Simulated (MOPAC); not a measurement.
MOPAC input (PM7):

```
PM7 FORCE THERMO(298,298) PRECISE LET CHARGE=1 GEO-OK AUX(PRECISION=9) THREADS=1
NO2

N     0.00000000 1    0.00000000 1    0.00000292 1
O    -0.00000000 1   -0.00000000 1    1.13448614 1
O    -0.00000000 1   -0.00000000 1   -1.13448887 1
```

Output:

```
 *******************************************************************************
 **                                                                           **
 **                              MOPAC v23.2.5                                **
 **                                                                           **
 *******************************************************************************
 ** MOPAC's Digital Object Identifier: https://doi.org/10.5281/zenodo.6511958 **
 **                                                                           **
 ** Please cite the open-source release paper for use of this MOPAC version:  **
 ** J. E. Moussa and J. J. P. Stewart (2026)                                  **
 ** MOPAC: An open-source semiempirical molecular orbital program             **
 ** J. Open Source Softw., 11(119), 8025, https://doi.org/10.21105/joss.08025 **
 *******************************************************************************

                              PM7 CALCULATION RESULTS

 *******************************************************************************
 *  PM7        - The PM7 Hamiltonian to be used
 *  GEO-OK     - OVERRIDE INTERATOMIC DISTANCE AND OTHER SAFETY CHECKS
 *
 *
 *
 *                 CHARGE ON SYSTEM = +1
 *
 *
 *
 *  LET        - OVERRIDE SOME SAFETY CHECKS
 *  PRECISE    - TIGHTER CRITERIA TO BE USED
 *  FORCE      - FORCE CALCULATION SPECIFIED
 *  AUX        - OUTPUT AUXILIARY INFORMATION
 *  THERMO     - THERMODYNAMIC QUANTITIES TO BE CALCULATED
 *******************************************************************************
PM7 FORCE THERMO(298,298) PRECISE LET CHARGE=1 GEO-OK AUX(PRECISION=9) THREADS=1
 NO2

   ATOM   CHEMICAL          X               Y               Z
  NUMBER   SYMBOL      (ANGSTROMS)     (ANGSTROMS)     (ANGSTROMS)

     1       N          0.00000000  *   0.00000000  *   0.00000292  *
     2       O         -0.00000000  *  -0.00000000  *   1.13448614  *
     3       O         -0.00000000  *  -0.00000000  *  -1.13448887  *

          CARTESIAN COORDINATES

    NO.       ATOM           X           Y           Z

     1         N          0.0000      0.0000      0.0000
     2         O         -0.0000     -0.0000      1.1345
     3         O         -0.0000     -0.0000     -1.1345

 General Reference for PM7:
 "Optimization of Parameters for Semiempirical Methods VI: More Modifications to the
 NDDO Approximations and Re-optimization of Parameters", J. J. P. Stewart, J. Mol. Mod., 1:32, 19 (2013)
 https://link.springer.com/article/10.1007/s00894-012-1667-x

           Empirical Formula: N O2  =     3 atoms

      MOLECULAR POINT GROUP   :   D*h

      RHF CALCULATION, NO. OF DOUBLY OCCUPIED LEVELS = 8

          HEAT OF FORMATION =     211.836617 KCALS/MOLE

          CARTESIAN COORDINATE DERIVATIVES

   NUMBER  ATOM         X            Y            Z

     1       N      0.019399     0.000000     0.000000
     2       O     -0.005065     0.000000     0.000000
     3       O     -0.014334     0.000000     0.000000

 DIPOLE           X         Y         Z       TOTAL
 POINT-CHG.     0.000     0.000    -0.000     0.000
 HYBRID         0.000    -0.000     0.000     0.000
 SUM            0.000    -0.000    -0.000     0.000

          GRADIENT NORM =   0.02465

          MOLECULAR WEIGHT =   46.01

          ROTATIONAL CONSTANTS IN CM(-1)

          A =    0.00000000   B =    0.40932038   C =    0.40932038

           PRINCIPAL MOMENTS OF INERTIA IN UNITS OF 10**(-40)*GRAM-CM**2

          A =        0.0000   B =       68.3884   C =       68.3884

          ORIENTATION OF MOLECULE IN FORCE CALCULATION

    NO.       ATOM         X         Y         Z

     1          N       0.0000   -0.0000    0.0000
     2          O       1.1345   -0.0000    0.0000
     3          O      -1.1345    0.0000   -0.0000

    FIRST DERIVATIVES WILL BE USED IN THE CALCULATION OF SECOND DERIVATIVES

    FOR POINT-GROUP D*h  THERE ARE 120 UNIQUE SYMMETRY FUNCTIONS.


(To convert to Hartree/Bohr^2, multiply by (10^(-21) x N x a0^2)/(4.184 x 627.51) =  0.0642)

           FORCE MATRIX IN MILLIDYNES/ANGSTROM

                  N  1       O  2       O  3
 ------------------------------------------
     N    1  31.535884
     O    2  15.767932  17.699191
     O    3  15.767531   2.048466  17.699191

          HEAT OF FORMATION =     211.836617 KCALS/MOLE

          ZERO POINT ENERGY       6.940 KCAL/MOL

           NORMAL COORDINATE ANALYSIS (Total motion = 1 Angstrom)

   Root No.       1         2         3         4

                 1 Piu     1 Piu     1 Sig     1 Siu

                 534.9     534.9    1444.0    2340.7

           1   -0.0000   -0.0000   -0.0000    0.5332
           2    0.5331   -0.0094   -0.0000    0.0000
           3    0.0094    0.5331   -0.0000    0.0000
           4    0.0000    0.0000    0.5000   -0.2334
           5   -0.2334    0.0041    0.0000   -0.0000
           6   -0.0041   -0.2334    0.0000   -0.0000
           7    0.0000    0.0000   -0.5000   -0.2334
           8   -0.2334    0.0041    0.0000   -0.0000
           9   -0.0041   -0.2334   -0.0000   -0.0000

           MASS-WEIGHTED COORDINATE ANALYSIS (NORMAL COORDINATES)

   Root No.       1         2         3         4

                 1 Piu     1 Piu     1 Sig     1 Siu

                 534.9     534.9    1444.0    2340.7

           1   -0.0000   -0.0000   -0.0000    0.8340
           2    0.8338   -0.0157   -0.0000    0.0000
           3    0.0157    0.8338    0.0000    0.0000
           4    0.0000    0.0000    0.7071   -0.3902
           5   -0.3901    0.0073    0.0000   -0.0000
           6   -0.0073   -0.3901    0.0000   -0.0000
           7    0.0000    0.0000   -0.7071   -0.3902
           8   -0.3901    0.0073    0.0000   -0.0000
           9   -0.0073   -0.3901   -0.0000   -0.0000

          DESCRIPTION OF VIBRATIONS

 VIBRATION          2    1Piu        ATOM PAIR     ENERGY CONTRIBUTION    RADIAL
 FREQUENCY           534.88         N 1 -- O 2         +50.0% ( 84.8%)      0.0%
 TRANSITION DIPOLE   0.6198         N 1 -- O 3         +50.0% ( 84.8%)      0.0%
 TRAVEL (Ang.)       0.1295
 REDUCED MASS        7.5177
 EFFECTIVE MASS     14.5994
 FORCE CONSTANT      1.2672

 VIBRATION          3    1Sig        ATOM PAIR     ENERGY CONTRIBUTION    RADIAL
 FREQUENCY          1443.96         N 1 -- O 2         +50.0% ( 67.1%)    100.0%
 TRANSITION DIPOLE   0.0000         N 1 -- O 3         +50.0% ( 67.1%)    100.0%
 TRAVEL (Ang.)       0.0764
 REDUCED MASS        7.9997
 EFFECTIVE MASS     15.9994
 FORCE CONSTANT      9.8273

 VIBRATION          4    1Siu        ATOM PAIR     ENERGY CONTRIBUTION    RADIAL
 FREQUENCY          2340.75         N 1 -- O 3         +50.0% ( 86.5%)    100.0%
 TRANSITION DIPOLE   8.1445         N 1 -- O 2         +50.0% ( 86.5%)    100.0%
 TRAVEL (Ang.)       0.0619
 REDUCED MASS        7.5177
 EFFECTIVE MASS     14.5994
 FORCE CONSTANT     24.2685

      SYMMETRY NUMBER FOR POINT-GROUP D*h =  2

          SYSTEM IS A GROUND STATE

 NO2

          MOLECULE IS LINEAR

          THERE ARE  4 GENUINE VIBRATIONS IN THIS SYSTEM
          THIS THERMODYNAMICS CALCULATION IS LIMITED TO
          MOLECULES WHICH HAVE NO INTERNAL ROTATIONS

                    CALCULATED THERMODYNAMIC PROPERTIES
                                          *
   TEMP. (K)   PARTITION FUNCTION   H.O.F.    ENTHALPY  HEAT CAPACITY ENTROPY
                                   KCAL/MOL   CAL/MOLE    CAL/K/MOL  CAL/K/MOL

 298.00  VIB.     0.1171D+01                   254.0528     2.4385     1.1668
         ROT.     0.2530D+03                   592.1869     1.9872    12.9832
         INT.     0.2964D+03                   846.2396     4.4257    14.1500
         TRA.     0.3017D+27                  1480.4672     4.9680    37.4014
         TOT.                      211.837    2326.7068     9.3937    51.5514

   *: NOTE: HEATS OF FORMATION ARE RELATIVE TO THE
            ELEMENTS IN THEIR STANDARD STATE AT 298K
              (=  Standard Enthalpy of Formation).

            Hvib:  Zero-point energy is not included.
                   frequencies of less than zero cm-1 are not included.
            Hrot = (3/2)RT
            Htra = (3/2)RT + pV = (5/2)RT

            Heat capacity is Cp, not Cv

          For more information, see: HTTP://OpenMOPAC.net/Manual/thermochemistry.html

           FORCE CONSTANT IN CARTESIAN COORDINATES (Millidynes/A)

    ATOM   CHEMICAL       X               Y               Z
   NUMBER   SYMBOL  FORCE CONSTANT  FORCE CONSTANT  FORCE CONSTANT

      1       N       31.449828        1.642215        1.642215
      2       O       17.689790        0.411551        0.411551
      3       O       17.689790        0.411551        0.411551

 **********************
 *                    *
 * JOB ENDED NORMALLY *
 *                    *
 **********************

 == MOPAC DONE ==
```

The dipole moment of an ion depends on the origin.
